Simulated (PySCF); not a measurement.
C3H12AlN, charge -1, doublet, at the geometry of the source list (a state made from the parent by changing its charge; the spin is typed, not shown lowest) (a gas-phase anion, which may not be bound at this level), with bond 15-14 at 1.8 times its length; PySCF with SA2-CASSCF(5,5)/STO-3G.

Input for PySCF:
```python
from pyscf import gto, scf, mcscf
import numpy

mol = gto.Mole()
mol.atom = '''
    Al   -0.23610000    0.11270000    0.19390000
    C     0.07230000    2.07340000   -0.11480000
    H     0.88610000    2.32510000   -0.80270000
    H     0.30250000    2.59710000    0.81840000
    H    -0.81690000    2.56940000   -0.51580000
    C     0.42970000   -0.69240000    1.90890000
    H     0.91610000    0.04300000    2.55900000
    H     1.14550000   -1.51470000    1.79790000
    H    -0.39670000   -1.10230000    2.49850000
    C    -1.80320000   -0.75890000   -0.70930000
    H    -2.58270000   -0.02880000   -0.95100000
    H    -2.28700000   -1.50110000   -0.06590000
    H    -1.58370000   -1.27780000   -1.64780000
    N     1.29800000   -0.62210000   -1.08410000
    H     1.45280000   -2.43578000   -0.92732000
    H     2.18600000   -0.19690000   -0.83720000
    H     1.08610000   -0.39630000   -2.05090000
'''
mol.basis = 'sto-3g'
mol.charge = -1
mol.spin = 1
mol.verbose = 4
mol.build()

mf = scf.ROHF(mol)
mf.kernel()
mc = mcscf.CASSCF(mf, 5, 5)
mc.fix_spin_(ss=0.75)
mc = mc.state_average_([0.5, 0.5])
mc.kernel()
```

Problem. What does PySCF print? Leave out banner, timings and long lists.

Solution. 
```
PySCF version 2.14.0

[INPUT] verbose = 4
[INPUT] num. atoms = 17
[INPUT] num. electrons = 51
[INPUT] charge = -1
[INPUT] spin (= nelec alpha-beta = 2S) = 1
[INPUT] symmetry False subgroup None
[INPUT] Mole.unit = angstrom
[INPUT] Symbol           X                Y                Z      unit          X                Y                Z       unit  Magmom
[...]
nuclear repulsion = 230.930299047174
number of shells = 29
number of NR pGTOs = 123
number of NR cGTOs = 41
basis = sto-3g
ecp = {}

******** <class 'pyscf.scf.rohf.ROHF'> ********
method = ROHF
initial guess = minao
damping factor = 0
level_shift factor = 0
DIIS = <class 'pyscf.scf.diis.CDIIS'>
diis_start_cycle = 1
diis_space = 8
diis_damp = 0
SCF conv_tol = 1e-09
SCF conv_tol_grad = None
SCF max_cycles = 50
direct_scf = True
direct_scf_tol = 1e-13
num. doubly occ = 25  num. singly occ = 1
Set gradient conv threshold to 3.16228e-05
init E= -411.428831607752
[...]
cycle= 1 E= -411.658535897121  delta_E= -0.23  |g|= 0.497  |ddm|= 3.17
[...]
cycle= 2 E= -411.756158326781  delta_E= -0.0976  |g|= 0.0993  |ddm|= 0.618
[...]
cycle= 3 E= -411.765345411224  delta_E= -0.00919  |g|= 0.0474  |ddm|=  0.2
[...]
cycle= 4 E= -411.766823296851  delta_E= -0.00148  |g|= 0.0099  |ddm|= 0.079
[...]
cycle= 5 E= -411.766940363246  delta_E= -0.000117  |g|= 0.00303  |ddm|= 0.0262
[...]
cycle= 6 E= -411.766947621516  delta_E= -7.26e-06  |g|= 0.000762  |ddm|= 0.00732
[...]
cycle= 7 E= -411.76694811875  delta_E= -4.97e-07  |g|= 0.000218  |ddm|= 0.00232
[...]
cycle= 8 E= -411.76694816447  delta_E= -4.57e-08  |g|= 6.51e-05  |ddm|= 0.000788
[...]
cycle= 9 E= -411.766948169751  delta_E= -5.28e-09  |g|= 1.48e-05  |ddm|= 0.000224
[...]
cycle= 10 E= -411.766948169942  delta_E= -1.9e-10  |g|= 3.41e-06  |ddm|= 4.16e-05
[...]
Extra cycle  E= -411.766948169952  delta_E= -9.89e-12  |g|= 1.35e-06  |ddm|= 9.43e-06
converged SCF energy = -411.766948169952

******** <class 'pyscf.mcscf.addons.StateAverageCASSCF'> ********
CAS (3e+2e, 5o), ncore = 23, nvir = 13
max_cycle_macro = 50
max_cycle_micro = 4
conv_tol = 1e-07
conv_tol_grad = None
orbital rotation max_stepsize = 0.02
orbital rotation threshold for CI restart = 0.01
augmented hessian ah_max_cycle = 30
augmented hessian ah_conv_tol = 1e-12
augmented hessian ah_linear dependence = 1e-14
augmented hessian ah_level shift = 1e-08
augmented hessian ah_start_tol = 2.5
augmented hessian ah_start_cycle = 3
augmented hessian ah_grad_trust_region = 3
kf_trust_region = 3
kf_interval = 4
ci_response_space = 4
ci_grad_trust_region = 3
with_dep4 0
natorb = False
canonicalization = True
sorting_mo_energy = False
ao2mo_level = 2
internal_rotation = False
******** <class 'pyscf.mcscf.addons.StateAverageSpinPenaltyFCISolver'> ********
max. cycles = 50
conv_tol = 1e-08
davidson only = True
linear dependence = 1e-12
level shift = 0.001
max iter space = 12
nroots = 2
pspace_size = 400
spin = None
State-average over 2 states with weights [0.5, 0.5]
CASCI E = -411.600420013615  S^2 = 0.7500000
Set conv_tol_grad to 0.000316228
macro iter   1 ( 21 JK    4 micro), CASSCF E = -411.620245456520  dE = -1.98254429e-02  S^2 = 0.7500000
               |grad[o]|=0.105  |ddm|=0.101  |maxRot[o]|=0.288
macro iter   2 ( 21 JK    4 micro), CASSCF E = -411.625275425797  dE = -5.02996928e-03  S^2 = 0.7500000
               |grad[o]|=0.0472  |ddm|=0.031  |maxRot[o]|=0.144
macro iter   3 ( 21 JK    4 micro), CASSCF E = -411.626837448047  dE = -1.56202225e-03  S^2 = 0.7500000
               |grad[o]|=0.0127  |ddm|=0.0361  |maxRot[o]|= 0.28
macro iter   4 ( 21 JK    4 micro), CASSCF E = -411.628622510157  dE = -1.78506211e-03  S^2 = 0.7500000
               |grad[o]|=0.00673  |ddm|=0.0194  |maxRot[o]|= 0.31
macro iter   5 ( 21 JK    4 micro), CASSCF E = -411.630478163344  dE = -1.85565319e-03  S^2 = 0.7500000
               |grad[o]|=0.00569  |ddm|=0.0145  |maxRot[o]|= 0.31
macro iter   6 ( 17 JK    4 micro), CASSCF E = -411.631097948567  dE = -6.19785224e-04  S^2 = 0.7500000
               |grad[o]|=0.00436  |ddm|=0.00943  |maxRot[o]|=0.198
macro iter   7 ( 11 JK    3 micro), CASSCF E = -411.631107951440  dE = -1.00028723e-05  S^2 = 0.7500000
               |grad[o]|=0.00102  |ddm|=0.000773  |maxRot[o]|=0.0107
macro iter   8 (  4 JK    1 micro), CASSCF E = -411.631108236271  dE = -2.84831344e-07  S^2 = 0.7500000
               |grad[o]|=8.34e-05  |ddm|=0.000137  |maxRot[o]|=0.00205
macro iter   9 (  4 JK    1 micro), CASSCF E = -411.631108403929  dE = -1.67657959e-07  S^2 = 0.7500000
               |grad[o]|=6.41e-05  |ddm|=8.37e-05  |maxRot[o]|=0.00151
macro iter  10 (  4 JK    1 micro), CASSCF E = -411.631108506451  dE = -1.02521540e-07  S^2 = 0.7500000
               |grad[o]|=4.66e-05  |ddm|=6.81e-05  |maxRot[o]|=0.00117
macro iter  11 (  4 JK    1 micro), CASSCF E = -411.631108573838  dE = -6.73871341e-08  S^2 = 0.7500000
               |grad[o]|=3.68e-05  |ddm|=6.03e-05  |maxRot[o]|=0.000921
1-step CASSCF converged in  11 macro (149 JK  31 micro) steps
CASSCF canonicalization
Density matrix diagonal elements [1.90782423 1.5784496  1.43760782 0.03028031 0.04583804]
CASSCF energy = -411.631108573838
CASCI E = -411.631108573838  E(CI) = -4.86835684647303  S^2 = 0.7500000
CASCI state-averaged energy = -411.631108573838
CASCI energy for each state
  State 0 weight 0.5  E = -411.779604875469 S^2 = 0.7500000
  State 1 weight 0.5  E = -411.482612272206 S^2 = 0.7500000
```
